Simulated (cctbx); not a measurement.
**Symmetry from intensities**

Cell: a = 4.5900 Å, b = 8.4620 Å, c = 12.1540 Å, α = 90.00°, β = 90.00°, γ = 90.00°. Expected content of the cell: F8 N12 C4 H40.

Simulated single-crystal data (cctbx): Ga Kα, λ = 1.3414 Å, to d = 0.83 Å, 70 % of the full sphere, strongest reflection 5000 counts, noise from counting, a 4 % proportional error and a noise floor of 8 counts (s.d.); no absorption.

A first pass over the reflections prints:

```text
2405 reflections to d = 0.830 A
centring   violations  <I/sigma> of those
    A        202 of  1210      2.4
    B         55 of  1218      0.9
    C        223 of  1222      2.4
    I        215 of  1196      2.5
    R        276 of  1608      2.4
    F        240 of  1825      1.9
Laue class    unique    Rint  (classes that these axes allow; Friedel mates merged)
P -1             1574   0.099
P 1 2/m 1         911   0.114
P 1 1 2/m         903   0.119
P 2/m 1 1         960   0.118
P m m m           547   0.125
space group    extra absences  I>4sigma  <I/sigma>
P 2 2 2                 0          0         -  acentric
P 2 2 21                9          0       0.3  acentric
P 21 2 2                6          0       0.6  acentric
P 2 21 2                9          0      -0.4  acentric
P 21 21 2              15          0      -0.0  acentric
P 2 21 21              18          0      -0.1  acentric
P 21 2 21              15          0       0.4  acentric
P 21 21 21             24          0       0.1  acentric
P m m 2                 0          0         -  acentric
P 2 m m                 0          0         -  acentric
P m 2 m                 0          0         -  acentric
P 21 m a               71          0       0.4  acentric
P m 2 a                71          0       0.4  acentric
P m m m                 0          0         -  centric
P m m a                71          0       0.4  centric
Wilson B = 3.19 A^2   <|E^2-1|> = 0.845 (0.968 centric, 0.736 acentric)   E^2>4: 3.4 %
shell (A)         n   <I/sigma>
12.16 - 1.66     81     10.1
 1.66 - 1.32     73      7.4
 1.32 - 1.15     64      5.9
 1.15 - 1.05     67      4.4
 1.05 - 0.97     63      3.0
 0.97 - 0.91     61      2.2
 0.91 - 0.87     70      1.6
 0.87 - 0.83     68      1.3
```

**Question.** What are the lattice type, the Laue class and the likely space group?

Every centring test has many violations, so the lattice is primitive.

Rint stays low (0.099 to 0.125) up to P m m m, the highest class in these axes. It includes Bijvoet differences, since Friedel mates are merged.

15 settings pass the absence test. The most absences obeyed, 71, belong to P 21 m a, P m 2 a and P m m a, which absences can't tell apart.

⟨|E²−1|⟩ = 0.845 lies between the two ideal values. The Wilson B of 3.19 Å² means U ≈ 0.0404 Å².

The true group is P2_12_12_1 (no. 19), Laue class mmm, non-centrosymmetric. It passes the tests but isn't the first choice, because the arrangement of the atoms makes further classes of reflections very weak or absent.

This is a model crystal, built by substitution and not relaxed, with assumed displacement parameters.

Cost of the run (cctbx, space-group search, H10CN3F2): 0.32 s of wall time on 1 thread of Arm Neoverse V2, shared host.

[Logs are printed without paths, hosts, clocks, repeated set-up lines and the standing remarks that a program may print on its own settings, such as how far it seeks lower states.]
